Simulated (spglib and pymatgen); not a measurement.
Space group I4/mmm (No. 139); a = 5.2021 Å, b = 5.2021 Å, c = 17.4044 Å, α = 90.00°, β = 90.00°, γ = 90.00°

```
atom  site  symmetry       x       y       z
----  ----  --------  ------  ------  ------
Ba      4e       4mm  0.0000  0.0000  0.3246
Ba      4c      mmm.  0.0000  0.5000  0.0000
As      4e       4mm  0.0000  0.0000  0.1356
O       2b     4/mmm  0.0000  0.0000  0.5000
```

With the formal charges Ba +2, As -3, O -2, give the electrostatic site potentials and the Ewald energy per formula unit.

Ewald energy -143.55 eV per Ba4As2O (-13851 kJ/mol). Potentials: Ba (4e) -14.67 V, Ba (4c) -15.65 V, As (4e) 20.58 V, O (2b) 21.16 V (zero of potential: the cell average). This is the point-charge term alone, without repulsion, polarisation or covalency.

The structure is the DFT-relaxed one (GGA, GGA+U or r2SCAN) of Materials Project entry mp-8300. By spglib and pymatgen, symprec 0.01 Å.
